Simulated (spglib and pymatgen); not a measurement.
The cell below is in an arbitrary setting: basis, origin, orientation and order of atoms are not standard.

```
CELL_PARAMETERS angstrom
     12.57036     3.82187     9.74164
      0.00000     3.82187     0.00000
    -12.57036     0.00000     0.00000
ATOMIC_POSITIONS crystal
  O  0.30162 0.41494 0.52499
  O  0.69850 0.01806 0.46583
  O  0.99964 0.71692 0.26697
  O  0.62681 0.08975 0.13900
  O  0.19850 0.01806 0.07057
  O  0.57133 0.64523 0.19854
  O  0.80162 0.41494 0.21765
  O  0.12681 0.08975 0.25402
  O  0.07133 0.64523 0.08352
  O  0.49964 0.71692 0.87171
  O  0.39652 0.32004 0.11989
  O  0.89652 0.32004 0.81255
  Ti 0.63012 0.58644 0.10311
  Ti 0.13012 0.58644 0.29653
  Ti 0.56802 0.14854 0.23443
  Ti 0.06802 0.14854 0.04101
  Tl 0.24068 0.97588 0.91309
  Tl 0.95746 0.75910 0.42445
  Tl 0.36496 0.35160 0.28085
  Tl 0.86496 0.35160 0.58847
  Tl 0.33318 0.38338 0.74907
  Tl 0.45746 0.75910 0.62987
  Tl 0.74068 0.97588 0.70767
  Tl 0.83318 0.38338 0.05669
```

Task: Determine the space group and list the independent atoms.

Result: Orthorhombic, point group mmm, Pearson symbol oP24; the primitive cell holds 24 atoms. Sites, in one of the equivalent choices of origin:

Space group Pnma (No. 62); a = 12.5704 Å, b = 3.8219 Å, c = 9.7416 Å, α = β = γ = 90.00°

| atom | site | symmetry | x | y | z |
|---|---|---|---|---|---|
| Ti | 4c | .m. | 0.0967 | 0.2500 | 0.5311 |
| Tl | 4c | .m. | 0.1538 | 0.7500 | 0.2341 |
| Tl | 4c | .m. | 0.3973 | 0.2500 | 0.3584 |
| O | 4c | .m. | 0.4425 | 0.2500 | 0.0277 |
| O | 4c | .m. | 0.1976 | 0.2500 | 0.4006 |
| O | 4c | .m. | 0.1537 | 0.2500 | 0.7026 |

The structure is the DFT-relaxed one (GGA, GGA+U or r2SCAN) of Materials Project entry mp-17986. Worked out with spglib and pymatgen to 0.01 Å.
